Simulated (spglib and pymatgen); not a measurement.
Total pair distribution g(r) of the ideal crystal, all pairs weighted alike, broadened by a Gaussian of σ = 0.08 Å:

(r (Å), g(r)): (2.4, 0.00); (2.5, 0.08); (2.6, 1.15); (2.7, 3.35); (2.8, 2.36); (2.9, 1.60); (3.0, 1.52); (3.1, 2.28); (3.2, 2.10); (3.3, 0.45); (3.4, 0.28); (3.5, 1.61); (3.6, 2.25); (3.7, 0.91); (3.8, 0.78); (3.9, 0.70); (4.0, 0.47); (4.1, 1.72); (4.2, 1.88); (4.3, 0.43); (4.4, 0.07); (4.5, 0.41); (4.6, 0.82); (4.7, 0.45); (4.8, 0.29); (4.9, 1.42); (5.0, 1.89); (5.1, 0.53); (5.2, 0.04); (5.3, 0.17); (5.4, 1.38); (5.5, 2.62); (5.6, 1.47); (5.7, 0.88); (5.8, 1.39); (5.9, 1.26); (6.0, 0.37)

Q: Pick the candidate that matches the pair distribution.
A) YTiGe, I4/mmm (No. 139), a = b = 4.0383 Å, c = 15.4223 Å, α = β = γ = 90.00°
B) LaTiGe, P4/nmm, origin choice 1 (No. 129), a = b = 4.1590 Å, c = 8.2804 Å, α = β = γ = 90.00°
C) LaTiGe3, P6₃/mmc (No. 194), a = b = 6.2978 Å, c = 5.9398 Å, α = β = 90.00°, γ = 120.00°
D) TmTiGe, P4/nmm, origin choice 1 (No. 129), a = b = 4.0029 Å, c = 7.5942 Å, α = β = γ = 90.00°

A: B, LaTiGe, P4/nmm, origin choice 1 (No. 129), a = b = 4.1590 Å, c = 8.2804 Å, α = β = γ = 90.00°

Other candidates: YTiGe, DFT-relaxed, Materials Project mp-10455; TmTiGe, DFT-relaxed, Materials Project mp-15293; LaTiGe3, DFT-relaxed, Materials Project mp-20085.

Coordinates from mp-20756 of the Materials Project (computed, not measured). Analysis: spglib and pymatgen, 0.01 Å.
